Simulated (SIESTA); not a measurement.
## Worked example: self-consistent single point of BaC₂ (P1, 3 atoms in the cell) in SIESTA

Level of theory: LDA PW92, numerical atomic orbitals DZP, PseudoDojo LDA standard norm-conserving potentials (rewritten from UPF to PSML) (SIESTA).

Input as run:

```
# files in the folder: Ba.psml C.psml (PseudoDojo LDA standard)
SystemName  BaC2
SystemLabel BaC2

NumberOfAtoms                3
NumberOfSpecies              2
%block ChemicalSpeciesLabel
  1 56 Ba
  2 6 C
%endblock ChemicalSpeciesLabel
LatticeConstant              1.0 Bohr
%block LatticeVectors
    -4.164049310    4.164049310    6.868200151
     4.164049310   -4.164049310    6.868200151
     4.164049310    4.164049310   -6.868200151
%endblock LatticeVectors
AtomicCoordinatesFormat      Ang
%block AtomicCoordinatesAndAtomicSpecies
     0.001498394   -0.048424556    0.041418705  1
    -0.050555359   -0.031750520    4.234422917  2
     0.049054762    0.080177279    2.993152012  2
%endblock AtomicCoordinatesAndAtomicSpecies

XC.functional                LDA
XC.authors                   PW92
PAO.BasisSize                DZP
PAO.EnergyShift              0.01 Ry
MeshCutoff                   300 Ry
%block kgrid.MonkhorstPack
    6   0   0  0.0
    0   6   0  0.0
    0   0   7  0.0
%endblock kgrid.MonkhorstPack
OccupationFunction           FD
ElectronicTemperature        10 K

MaxSCFIterations             150
SCF.Mixer.Method             Broyden
SCF.Mixer.Weight             0.1
SCF.Mixer.History            6
SCF.DM.Tolerance             1.0E-05
Diag.ParallelOverK           true
WriteForces                  true
Charge.Mulliken              end
```

The program printed (abridged):

```
reinit: Reading from file input.fdf

reinit: System Name: BaC2
reinit: System Label: BaC2

coor:   Atomic-coordinates input format  =     Cartesian coordinates
coor:                                          (in Angstroms)

siesta: Atomic coordinates (Bohr) and species
siesta:      0.00283  -0.09151   0.07827  1        1
siesta:     -0.09554  -0.06000   8.00190  2        2
siesta:      0.09270   0.15151   5.65624  2        3

siesta: System type = bulk

initatomlists: Number of atoms, orbitals, and projectors:      3    35    34

siesta: ******************** Simulation parameters ****************************
redata: Spin configuration                          = none
redata: Time-Reversal Symmetry                      = T
redata: Number of Atomic Species                    =        2
redata: Mesh Cutoff                                 =   300.0000 Ry
redata: Net charge of the system                    =     0.0000 |e|
redata: Min. number of SCF Iter                     =        0
redata: Max. number of SCF Iter                     =      150
redata: SCF convergence failure will abort job
redata: SCF mix quantity                            = Hamiltonian
redata: Mix DM or H after convergence               =   F
redata: Recompute H after scf cycle                 =   F
redata: Mix DM in first SCF step                    =   T
redata: No kicks to SCF
redata: DM Mixing Weight for Kicks                  =     0.5000
redata: Require Harris convergence for SCF          =   F
redata: Harris energy tolerance for SCF             =     0.000100 eV
redata: Require DM convergence for SCF              =   T
redata: DM tolerance for SCF                        =     0.000010
redata: Require EDM convergence for SCF             =   F
redata: EDM tolerance for SCF                       =     0.001000 eV
redata: Require H convergence for SCF               =   T
redata: Hamiltonian tolerance for SCF               =     0.001000 eV
   [... lines left out ...]
diag: Parallel distribution                         =     1 x     1
diag: Used triangular part                          = Lower
diag: Absolute tolerance                            =  0.100E-15
diag: Orthogonalization factor                      =  0.100E-05
diag: Memory factor                                 =  1.0000

superc: Internal auxiliary supercell:     5 x     5 x     5  =     125
superc: Number of atoms, orbitals, and projectors:    375   4375   4250

                        Single-point calculation

superc: Internal auxiliary supercell:     5 x     5 x     5  =     125
superc: Number of atoms, orbitals, and projectors:    375   4375   4250

outcell: Unit cell vectors (Ang):
       -2.203520    2.203520    3.634495
        2.203520   -2.203520    3.634495
        2.203520    2.203520   -3.634495

outcell: Cell vector modules (Ang)   :    4.787542    4.787542    4.787542
outcell: Cell angles (23,13,12) (deg):    125.1921    125.1921     81.2202
outcell: Cell volume (Ang**3)        :     70.5892
new_DM -- step:     1
Initializing Density Matrix...

Attempting to read DM from file... Failed...
DM filled with atomic data:

InitMesh: MESH = 48 x 48 x 40 = 92160
InitMesh: Mesh cutoff (required, used) =   300.000   357.303 Ry

stepf: Fermi-Dirac step function
        iscf     Eharris(eV)        E_KS(eV)     FreeEng(eV)     dDmax    Ef(eV) dHmax(eV)
   scf:    1    -1083.406743    -1086.859032    -1086.859032  1.575574 -6.657629  7.961155
   scf:    2    -1088.593107    -1087.753508    -1087.753508  0.062172 -6.966453  6.300152
   scf:    3    -1089.800092    -1089.294331    -1089.294331  0.331612 -4.543705  0.581953
   scf:    4    -1089.314804    -1089.307922    -1089.307922  0.031803 -4.506908  0.422395
   scf:    5    -1089.301858    -1089.307184    -1089.307184  0.029644 -4.846123  0.395303
   scf:    6    -1089.318733    -1089.314494    -1089.314494  0.021842 -4.837596  0.068247
   [... 2 lines left out ...]
   scf:    9    -1089.314732    -1089.314717    -1089.314717  0.001430 -4.823534  0.001990
   scf:   10    -1089.314718    -1089.314717    -1089.314717  0.000067 -4.822668  0.000838
   scf:   11    -1089.314718    -1089.314718    -1089.314718  0.000014 -4.822497  0.000623
   scf:   12    -1089.314718    -1089.314718    -1089.314718  0.000010 -4.822379  0.000481
   scf:   13    -1089.314718    -1089.314718    -1089.314718  0.000008 -4.822292  0.000384
SCF Convergence by DM+H criterion
max |DM_out - DM_in|         :     0.0000083966
max |H_out - H_in|      (eV) :     0.0003835507
SCF cycle converged after 13 iterations

Using DM_out to compute the final energy and forces

siesta: E_KS(eV) =            -1089.3147

siesta: E_KS - E_eggbox =     -1089.3147

siesta: Atomic forces (eV/Ang):
     1   -0.006902    0.187732   -0.235216
     2   -0.116831   -0.234186    2.985066
     3    0.122264    0.045696   -2.750406
   Tot   -0.001469   -0.000759   -0.000557
   Max    2.985066
   Res    1.360208    sqrt( Sum f_i^2 / 3N )
   Max    2.985066    constrained

Stress tensor Voigt[x,y,z,yz,xz,xy] (kbar):       32.18       32.48      -50.44       11.69       10.82       -1.86
(Free)E + p*V (eV/cell)    -1089.5235
Target enthalpy (eV/cell)    -1089.3147

siesta: Program's energy decomposition (eV):
siesta: Ebs     =      -281.668781
siesta: Eions   =      1804.505149
siesta: Ena     =       512.540779
siesta: Ekin    =       387.815330
siesta: Enl     =        99.873582
siesta: Eso     =         0.000000
siesta: Edftu   =         0.000000
siesta: DEna    =         3.915209
siesta: DUscf   =         1.622126
siesta: DUext   =         0.000000
siesta: Ex      =      -255.810741
siesta: Ec      =       -34.765854
siesta: Exc     =      -290.576595
siesta: Eharris =     -1089.314718
siesta: Etot    =     -1089.314718
siesta: FreeEng =     -1089.314718

siesta: Atomic forces (eV/Ang):
siesta:      1   -0.006902    0.187732   -0.235216
siesta:      2   -0.116831   -0.234186    2.985066
siesta:      3    0.122264    0.045696   -2.750406
siesta: ----------------------------------------
siesta:    Tot   -0.001469   -0.000759   -0.000557

siesta: Stress tensor (static) (eV/Ang**3):
siesta:     0.020083   -0.001160    0.006752
siesta:    -0.001160    0.020275    0.007299
siesta:     0.006752    0.007298   -0.031484

siesta: Cell volume =         70.589168 Ang**3

siesta: Pressure (static):
siesta:                Solid            Molecule  Units
siesta:          -0.00003222         -0.00025919  Ry/Bohr**3
siesta:          -0.00295798         -0.02379761  eV/Ang**3
siesta:          -4.73920904        -38.12797731  kBar

mulliken: Atomic and Orbital Populations:

Species: Ba
Atom  Qatom  Qorb
               5s      6s      6s      5py     5pz     5px     6py     6pz
               6px
   1  9.297   1.992   0.687  -0.132   1.983   1.977   1.983   0.247   0.313
              0.248

Species: C
Atom  Qatom  Qorb
               2s      2s      2py     2pz     2px     2py     2pz     2px
               3Pdxy   3Pdyz   3Pdz2   3Pdxz   3Pdx2-y2
   2  4.348   1.037   0.259   0.778   1.111   0.780   0.083   0.143   0.082
              0.009   0.025   0.016   0.025   0.001
   3  4.355   1.032   0.259   0.783   1.189   0.783   0.078   0.078   0.077
              0.008   0.025   0.016   0.025   0.001

mulliken: Qtot =       18.000

Mulliken Atomic Populations:
Atom #   charge [q] valence [e]  Species
     1     0.702768    9.297232  Ba
     2    -0.348242    4.348242  C
     3    -0.354526    4.354526  C
 Total     0.000000
```

The run converged in 13 iterations.

The starting cell comes from a database of computed structures (which also holds hypothetical and non-ambient phases and stackings), without a prior relaxation at this level. Its atoms were displaced at random from the sites of space group no. 139. Values carry the incompleteness of an atom-centred basis. Forces in this geometry exceed 1 eV/Å.
